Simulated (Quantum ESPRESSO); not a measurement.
Field gradients of Cs3TlCl6 from PBE PAW (JTH datasets; density from pw.x of a modified build of Quantum ESPRESSO, gradients reconstructed from it by a script). The input of pw.x:

```
&CONTROL
  calculation = 'scf'
  prefix = 'x'
  pseudo_dir = './pseudo'
  outdir = './out'
  tprnfor = .true.
/
&SYSTEM
  ibrav = 0
  nat = 10
  ntyp = 3
  ecutwfc = 50
  ecutrho = 200
  occupations = 'fixed'
  nbnd = 45
/
&ELECTRONS
  conv_thr = 1e-11
/
ATOMIC_SPECIES
Cs 132.905 Cs.GGA_PBE-JTH.UPF
Tl 204.380 Tl.GGA_PBE-JTH.UPF
Cl 35.450 Cl.GGA_PBE-JTH.UPF
CELL_PARAMETERS angstrom
    0.000000000000     5.880415000000     5.880415000000
    5.880415000000     0.000000000000     5.880415000000
    5.880415000000     5.880415000000     0.000000000000
ATOMIC_POSITIONS crystal
Cs     0.750000000000     0.750000000000     0.750000000000
Cs     0.250000000000     0.250000000000     0.250000000000
Cs     0.500000000000     0.500000000000     0.500000000000
Tl     0.000000000000     0.000000000000     0.000000000000
Cl     0.776820000000     0.223180000000     0.223180000000
Cl     0.223180000000     0.776820000000     0.776820000000
Cl     0.223180000000     0.776820000000     0.223180000000
Cl     0.776820000000     0.223180000000     0.776820000000
Cl     0.223180000000     0.223180000000     0.776820000000
Cl     0.776820000000     0.776820000000     0.223180000000
K_POINTS automatic
4 4 4 0 0 0
```
The geometry is a computed Materials Project entry, not a measured one. It is Cs3TlCl6 in Fm-3m; whether this form has been observed was not checked. Stability against distortions was not tested.

Vzz is the sum of three terms, each taken along its main axis: the smooth valence density, the ions (nucleus and frozen core) with the augmentation charges of all other spheres, and the all-electron minus smooth density in the atom's own sphere. The split hangs on the datasets.  Cores are frozen. Against all-electron runs on small test molecules, this scheme's |Vzz| missed by −3 to −9 % on Cl.

```csv
site,smooth valence density,ions and other spheres,own sphere,Vzz (a.u.)
"Cl (atoms 5, 6, 7, 8, 9, 10)",-0.063,0.164,___,___
```

Problem. Some entries are withheld; supply them.

Solution. 
- Cl (atoms 5, 6, 7, 8, 9, 10), own sphere: 1.222
- Cl (atoms 5, 6, 7, 8, 9, 10), Vzz (a.u.): 1.323
